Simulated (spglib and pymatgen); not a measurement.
Sc2Co3Si: hexagonal, a = 4.9914 Å, b = 4.9914 Å, c = 7.4030 Å, α = 90.00°, β = 90.00°, γ = 120.00°.

Problem. Give the spacings of the planes (122) and (103) and the angle between them.

Solution. d(122) = 1.495 Å, d(103) = 2.143 Å, angle between normals 46.1°; both lie in the zone [6 -1 -2].

Problem. Compute d for (2 1 -1) and (131) and their interplanar angle.

Solution. d(2 1 -1) = 1.595 Å, d(131) = 1.183 Å, angle between normals 34.5°; both lie in the zone [4 -3 5].

Problem. Give the spacings of the planes (213) and (233) and the angle between them.

Solution. d(213) = 1.362 Å, d(233) = 0.920 Å, angle between normals 19.3°; both lie in the zone [-3 0 2].

Structure: Materials Project mp-27319, relaxed with DFT. Worked out with spglib and pymatgen to 0.01 Å.
